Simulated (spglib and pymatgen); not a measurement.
**Ba(POs)2: a form to analyse**

A powder of Ba(POs)₂ is tetragonal.

Simulated powder pattern, Cu Kα1, λ = 1.54056 Å (kinematic, ideal powder, no thermal factors, no anomalous dispersion; the 18 strongest lines at most, above 1 %, up to 2θ = 90°):

| 2θ (°) | I/Imax (%) |
|---|---|
| 14.36 | 62 |
| 23.05 | 11 |
| 28.95 | 36 |
| 30.94 | 21 |
| 31.13 | 9.3 |
| 34.44 | 100 |
| 43.03 | 19 |
| 44.61 | 34 |
| 47.10 | 13 |
| 54.06 | 26 |
| 54.91 | 36 |
| 55.28 | 7.7 |
| 64.92 | 11 |
| 72.61 | 11 |
| 75.61 | 22 |
| 77.75 | 11 |
| 81.09 | 6.6 |
| 85.70 | 7.1 |

### Question
Assign Miller indices and find the cell.

### Answer
Centring I, a = b = 4.059 Å, c = 12.327 Å, α = β = γ = 90.00°. Lines: 14.36° (002), 23.05° (101), 28.95° (004), 30.94° (103), 31.13° (110), 34.44° (112), 43.03° (114), 44.61° (200), 47.10° (202), 54.06° (204), 54.91° (116), 55.28° (213), 64.92° (220), 72.61° (224), 75.61° (312), 77.75° (208), 81.09° (314), 85.70° (1 1 10). The structure behind the pattern has space group I4/mmm (No. 139); the lines alone need not fix it.

The structure is the DFT-relaxed one (GGA, GGA+U or r2SCAN) of Materials Project entry mp-12056. (spglib and pymatgen; tolerance 0.01 Å.)
